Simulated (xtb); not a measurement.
Br3Si, charge +1, singlet, geometry from GFN2-xTB (a state made from the parent by changing its charge); GFN2-xTB run with xtb.

The xtb input:
```
$ xtb mol.xyz --gfn 2 --chrg 1 --hess --json

# file mol.xyz
4

Br     2.01702864    -0.73388577     0.00999544
Si     0.00017420     0.00030098    -0.01683705
Br    -1.64382265    -1.37963243    -0.03942368
Br    -0.37327567     2.11339781     0.03616306
```

What the program printed (banner, timings and long lists left out):

```
   ID    Z sym.   atoms
    1   35 Br     1, 3, 4
    2   14 Si     2

           -------------------------------------------------
          |                Calculation Setup                |
           -------------------------------------------------

           -------------------------------------------------
          |                 G F N 2 - x T B                 |
           -------------------------------------------------

          ...................................................
          :                      SETUP                      :
          :.................................................:
          :  # basis functions                  40          :
          :  # atomic orbitals                  36          :
          :  # shells                           12          :
          :  # electrons                        24          :
          :  max. iterations                   250          :
          :  Hamiltonian                  GFN2-xTB          :
          :  restarted?                      false          :
          :  GBSA solvation                  false          :
          :  PC potential                    false          :
          :  electronic temp.          300.0000000     K    :
          :  accuracy                    1.0000000          :
          :  -> integral cutoff          0.2500000E+02      :
          :  -> integral neglect         0.1000000E-07      :
          :  -> SCF convergence          0.1000000E-05 Eh   :
          :  -> wf. convergence          0.1000000E-03 e    :
          :  Broyden damping             0.4000000          :
          :  net charge                          1          :
          :  unpaired electrons                  0          :
          ...................................................

 iter      E             dE          RMSdq      gap      omega  full diag
   1    -13.3343359 -0.133343E+02  0.120E+01    5.06       0.0  T
   2    -13.2341806  0.100155E+00  0.199E+01    2.54       1.0  T
   3    -13.4906842 -0.256504E+00  0.164E+01    2.99       1.0  T
   4    -11.8090705  0.168161E+01  0.202E+01    1.35       1.0  T
   5    -13.6319000 -0.182283E+01  0.424E+00    3.79       1.0  T
   6    -13.6322971 -0.397100E-03  0.283E+00    3.76       1.0  T
   7    -13.6318874  0.409640E-03  0.437E-01    3.90       1.0  T
   8    -13.6326000 -0.712608E-03  0.115E-01    3.82       1.0  T
   9    -13.6326233 -0.232311E-04  0.518E-02    3.81       1.0  T
  10    -13.6326353 -0.120619E-04  0.224E-02    3.80       2.2  T
  11    -13.6326347  0.572240E-06  0.164E-02    3.81       3.1  T
  12    -13.6326353 -0.527198E-06  0.109E-02    3.80       4.6  T
  13    -13.6326354 -0.131953E-06  0.532E-03    3.80       9.4  T
  14    -13.6326354 -0.415188E-09  0.129E-03    3.80      38.7  T
  15    -13.6326354  0.715685E-09  0.514E-04    3.80      97.2  T
  16    -13.6326354 -0.785988E-09  0.359E-05    3.80    1394.0  T

   *** convergence criteria satisfied after 16 iterations ***

         :::::::::::::::::::::::::::::::::::::::::::::::::::::
         ::                     SUMMARY                     ::
         :::::::::::::::::::::::::::::::::::::::::::::::::::::
         :: total energy             -13.594077420673 Eh    ::
         :: gradient norm              0.001186128308 Eh/a0 ::
         :: HOMO-LUMO gap              3.803736595470 eV    ::
         ::.................................................::
         :: SCC energy               -13.632634395941 Eh    ::
         :: -> isotropic ES            0.123971179501 Eh    ::
         :: -> anisotropic ES          0.010519919614 Eh    ::
         :: -> anisotropic XC         -0.014684450459 Eh    ::
         :: -> dispersion             -0.004983845099 Eh    ::
         :: repulsion energy           0.038556975268 Eh    ::
         :: add. restraining           0.000000000000 Eh    ::
         :: total charge               1.000000000000 e     ::
         :::::::::::::::::::::::::::::::::::::::::::::::::::::

           -------------------------------------------------
          |                Numerical Hessian                |
           -------------------------------------------------
step length          :   0.00500
SCC accuracy         :   0.30000
Hessian scale factor :   1.00000
frozen atoms in %    :   0.00000    0
RMS gradient         :   0.00119
estimated CPU  time      0.00 min

writing file <hessian>.

 projected vibrational frequencies (cm⁻¹)
eigval :       -0.00    -0.00    -0.00     0.00     0.00     0.00
eigval :       78.06    78.09   172.91   262.78   591.44   591.46
           -------------------------------------------------
          |                Property Printout                |
           -------------------------------------------------

    * Orbital Energies and Occupations

         #    Occupation            Energy/Eh            Energy/eV
      -------------------------------------------------------------
         1        2.0000           -1.1060091             -30.0960
         2        2.0000           -1.0514679             -28.6119
         3        2.0000           -1.0514679             -28.6119
         4        2.0000           -0.8625483             -23.4711
         5        2.0000           -0.7172816             -19.5182
         6        2.0000           -0.7172816             -19.5182
         7        2.0000           -0.6848743             -18.6364
         8        2.0000           -0.6718601             -18.2822
         9        2.0000           -0.6718601             -18.2822
        10        2.0000           -0.6685684             -18.1927
        11        2.0000           -0.6685684             -18.1927
        12        2.0000           -0.6606558             -17.9774 (HOMO)
        13                         -0.5208710             -14.1736 (LUMO)
        14                         -0.4949391             -13.4680
        15                         -0.4003643             -10.8945
[...]
 Mol. C8AA /au·bohr⁸  :     183978.955671
 Mol. α(0) /au        :         93.833272

Wiberg/Mayer (AO) data.
largest (>0.10) Wiberg bond orders for each atom

 ---------------------------------------------------------------------------
     #   Z sym  total        # sym  WBO       # sym  WBO       # sym  WBO
 ---------------------------------------------------------------------------
     1  35 Br   1.672 --     2 Si   1.447     4 Br   0.112     3 Br   0.112
     2  14 Si   4.342 --     1 Br   1.447     3 Br   1.447     4 Br   1.447
     3  35 Br   1.672 --     2 Si   1.447     4 Br   0.112     1 Br   0.112
     4  35 Br   1.672 --     2 Si   1.447     3 Br   0.112     1 Br   0.112
 ---------------------------------------------------------------------------

Topologies differ in total number of bonds
Writing topology from bond orders to xtbtopo.mol

molecular dipole:
                 x           y           z       tot (Debye)
 q only:        0.000       0.000      -0.016
   full:        0.000       0.001      -0.043       0.109
molecular quadrupole (traceless):
                xx          xy          yy          xz          yz          zz
 q only:        1.787      -0.001       1.786       0.055       0.096      -3.574
  q+dip:       -0.656       0.000      -0.656      -0.020      -0.035       1.312
   full:       -1.870       0.001      -1.869      -0.058      -0.100       3.739

           -------------------------------------------------
          |               Frequency Printout                |
           -------------------------------------------------
 projected vibrational frequencies (cm⁻¹)
eigval :       -0.00    -0.00    -0.00     0.00     0.00     0.00
eigval :       78.06    78.09   172.91   262.78   591.44   591.46
 reduced masses (amu)
   1: 75.45   2: 74.79   3: 77.38   4: 79.16   5: 78.17   6: 78.17   7: 75.87   8: 75.87
Molecule has the following symmetry elements: (C3) 3*(C2) (S3) 4*(sigma)
It seems to be the D3h point group
   9: 33.58  10: 79.84  11: 37.56  12: 37.55
 IR intensities (km·mol⁻¹)
   1:  3.02   2:  3.39   3:  1.69   4:  0.49   5:  1.15   6:  1.17   7: 24.94   8: 24.69
   9: 56.41  10:  0.05  11:  8.69  12:  8.68
 Raman intensities (Ä⁴*amu⁻¹)
   1:  0.00   2:  0.00   3:  0.00   4:  0.00   5:  0.00   6:  0.00   7:  0.00   8:  0.00
   9:  0.00  10:  0.00  11:  0.00  12:  0.00
 output can be read by thermo (or use thermo option).
 writing <g98.out> molden fake output.
 recommended (thermochemical) frequency scaling factor: 1.0
           -------------------------------------------------
          |             Thermodynamic Functions             |
           -------------------------------------------------

d3h symmetry found (for desy threshold:  0.10E+00) used in thermo

          ...................................................
          :                      SETUP                      :
          :.................................................:
          :  # frequencies                           6      :
          :  # imaginary freq.                       0      :
          :  linear?                             false      :
          :  only rotor calc.                    false      :
          :  symmetry                              d3h      :
          :  rotational number                       6      :
          :  scaling factor                  1.0000000      :
          :  rotor cutoff                   50.0000000 cm⁻¹ :
          :  imag. cutoff                  -20.0000000 cm⁻¹ :
          :.................................................:

    mode    ω/cm⁻¹     T·S(HO)/kcal·mol⁻¹    T·S(FR)/kcal·mol⁻¹   T·S(vib)
   ------------------------------------------------------------------------
       1     78.06    -1.17447 ( 85.59%)    -0.92452 ( 14.41%)    -1.13845
       2     78.09    -1.17418 ( 85.61%)    -0.92438 ( 14.39%)    -1.13824
       3    172.91    -0.71665 ( 99.31%)    -0.68896 (  0.69%)    -0.71646
       4    262.78    -0.48993 ( 99.87%)    -0.56497 (  0.13%)    -0.49003
   ------------------------------------------------------------------------

   temp. (K)  partition function   enthalpy   heat capacity  entropy
                                   cal/mol     cal/K/mol   cal/K/mol   J/K/mol
 298.15  VIB   28.1                 1855.968      9.358     12.612
         ROT  0.234E+06              888.752      2.981     27.546
         INT  0.656E+07             2744.720     12.339     40.159
         TR   0.424E+28             1481.254      4.968     42.635
         TOT                        4225.9744    17.3073    82.7936   346.4084

       T/K    H(0)-H(T)+PV         H(T)/Eh          T*S/Eh         G(T)/Eh
   ------------------------------------------------------------------------
    298.15    0.673452E-02    0.107777E-01    0.393379E-01   -0.285603E-01
   ------------------------------------------------------------------------

         :::::::::::::::::::::::::::::::::::::::::::::::::::::
         ::                  THERMODYNAMIC                  ::
         :::::::::::::::::::::::::::::::::::::::::::::::::::::
         :: total free energy         -13.622637670854 Eh   ::
         ::.................................................::
         :: total energy              -13.594077420674 Eh   ::
         :: zero point energy           0.004043135302 Eh   ::
         :: G(RRHO) w/o ZPVE           -0.032603385482 Eh   ::
         :: G(RRHO) contrib.           -0.028560250179 Eh   ::
         :::::::::::::::::::::::::::::::::::::::::::::::::::::

           -------------------------------------------------
          | TOTAL ENERGY              -13.594077420674 Eh   |
          | TOTAL ENTHALPY            -13.583299766505 Eh   |
          | TOTAL FREE ENERGY         -13.622637670854 Eh   |
          | GRADIENT NORM               0.001186123121 Eh/α |
          | HOMO-LUMO GAP               3.803739283357 eV   |
           -------------------------------------------------

normal termination of xtb
```
